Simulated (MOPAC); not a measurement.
Job for MOPAC: PM6 on ClHSeTe (SMILES Cl[Te][SeH]), a point of a torsion scan.

```
PM6 1SCF PRECISE CHARGE=0 THREADS=1
ClHSeTe

Cl     1.98894662 1    -0.83551236 1     0.29054085 1
Te     0.91057176 1     1.16810684 1    -0.23135700 1
Se    -1.43680834 1     0.45143540 1     0.34252855 1
H     -1.05988932 1    -0.47854836 1     1.37443271 1
```

The log:

```
*******************************************************************************
 **                                                                           **
 **                              MOPAC v23.2.5                                **
 **                                                                           **
 *******************************************************************************
 ** MOPAC's Digital Object Identifier: https://doi.org/10.5281/zenodo.6511958 **
 **                                                                           **
 ** Please cite the open-source release paper for use of this MOPAC version:  **
 ** J. E. Moussa and J. J. P. Stewart (2026)                                  **
 ** MOPAC: An open-source semiempirical molecular orbital program             **
 ** J. Open Source Softw., 11(119), 8025, https://doi.org/10.21105/joss.08025 **
 *******************************************************************************

                              PM6 CALCULATION RESULTS

 *******************************************************************************
 *  PM6        - The PM6 Hamiltonian to be used
 *
 *
 *
 *                 CHARGE ON SYSTEM = 0
 *
 *
 *
 *  PRECISE    - TIGHTER CRITERIA TO BE USED
 *  1SCF       - DO 1 SCF AND THEN STOP
 *  THREADS=1  - MULTI-THREADING NOT USED
 *  T=         - A TIME OF 172800.0 SECONDS REQUESTED
 *  DUMP=N     - RESTART FILE WRITTEN EVERY 7200.0 SECONDS REQUESTED
 *******************************************************************************
PM6 1SCF PRECISE CHARGE=0 THREADS=1
 ClHSeTe

   ATOM   CHEMICAL          X               Y               Z
  NUMBER   SYMBOL      (ANGSTROMS)     (ANGSTROMS)     (ANGSTROMS)

     1      Cl          1.98894662  *  -0.83551236  *   0.29054085  *
     2      Te          0.91057176  *   1.16810684  *  -0.23135700  *
     3      Se         -1.43680834  *   0.45143540  *   0.34252855  *
     4       H         -1.05988932  *  -0.47854836  *   1.37443271  *



          CARTESIAN COORDINATES

    NO.       ATOM           X           Y           Z

     1        Cl          1.9889     -0.8355      0.2905
     2        Te          0.9106      1.1681     -0.2314
     3        Se         -1.4368      0.4514      0.3425
     4         H         -1.0599     -0.4785      1.3744

 General Reference for PM6:
 "Optimization of Parameters for Semiempirical Methods V: Modification of NDDO Approximations
 and Application to 70 Elements", J. J. P. Stewart, J. Mol. Mod., 13, 1173-1213 (2007)
 URL: https://link.springer.com/article/10.1007/s00894-007-0233-4

           Empirical Formula: H Cl Te Se  =     4 atoms



      MOLECULAR POINT GROUP   :   C1


      RHF CALCULATION, NO. OF DOUBLY OCCUPIED LEVELS = 10


 -------------------------------------------------------------------------------
 PM6 1SCF PRECISE CHARGE=0 THREADS=1
 ClHSeTe



     1SCF WAS SPECIFIED, SO BFGS WAS NOT USED
     SCF FIELD WAS ACHIEVED


                              PM6 CALCULATION
                                                       MOPAC v23.2.5 Linux




          FINAL HEAT OF FORMATION =         40.68908 KCAL/MOL =     170.24309 KJ/MOL


          COSMO AREA              =        125.53 SQUARE ANGSTROMS
          COSMO VOLUME            =        117.86 CUBIC ANGSTROMS

          IONIZATION POTENTIAL    =          8.140481 EV
          HOMO LUMO ENERGIES (EV) =         -8.140 -2.100
          NO. OF FILLED LEVELS    =         10
          MOLECULAR WEIGHT        =        243.0209         POINT GROUP:  C1

          MOLECULAR DIMENSIONS (Angstroms)

            Atom       Atom       Distance
           Se     3   Cl     1     3.65988
           Te     2    H     4     2.74104
           Te     2   Se     3     0.42149


          SCF CALCULATIONS        =          1





   ATOM   CHEMICAL          X               Y               Z
  NUMBER   SYMBOL      (ANGSTROMS)     (ANGSTROMS)     (ANGSTROMS)

     1      Cl          1.98894662  *  -0.83551236  *   0.29054085  *
     2      Te          0.91057176  *   1.16810684  *  -0.23135700  *
     3      Se         -1.43680834  *   0.45143540  *   0.34252855  *
     4       H         -1.05988932  *  -0.47854836  *   1.37443271  *

                             CARTESIAN COORDINATES

   1   Cl        1.988946620    -0.835512360     0.290540850
   2   Te        0.910571760     1.168106840    -0.231357000
   3   Se       -1.436808340     0.451435400     0.342528550
   4    H       -1.059889320    -0.478548360     1.374432710


           Empirical Formula: H Cl Te Se  =     4 atoms



      MOLECULAR POINT GROUP   :   C1


                  EIGENVALUES
 -72.26346 -26.44654 -23.30931 -15.22467 -13.63300 -12.79705 -12.34742 -10.73754
 -10.30046  -8.14048  -2.09995  -1.69316   1.37455  89.38962  89.52296  89.96931
  90.21622  90.24373


              NET ATOMIC CHARGES AND DIPOLE CONTRIBUTIONS

  ATOM NO.   TYPE          CHARGE      No. of ELECS.   s-Pop       p-Pop       d-Pop
    1         Cl          -0.245135        7.2451     1.99444     5.23598     0.01471
    2         Te           0.163319        5.8367     1.95635     3.88033
    3         Se          -0.024055        6.0241     1.99073     4.03332
    4          H           0.105871        0.8941     0.89413
 DIPOLE           X         Y         Z       TOTAL
 POINT-CHG.    -2.001     1.605     0.136     2.568
 HYBRID        -0.042    -0.856     0.547     1.017
 SUM           -2.043     0.749     0.683     2.280


          ATOMIC ORBITAL ELECTRON POPULATIONS

     Atom    s        px        py        pz      x^2-y^2     xz        z^2       yz        xy
    1 Cl   1.99444   1.82159   1.46789   1.94651   0.00343   0.00061   0.00250   0.00197   0.00621
    2 Te   1.95635   1.00624   0.97845   1.89563
    3 Se   1.99073   0.93369   1.58598   1.51366
    4  H   0.89413

 **********************
 *                    *
 * JOB ENDED NORMALLY *
 *                    *
 **********************




 == MOPAC DONE ==
```

The run finished.

Cost: very roughly 0.020 core-seconds.
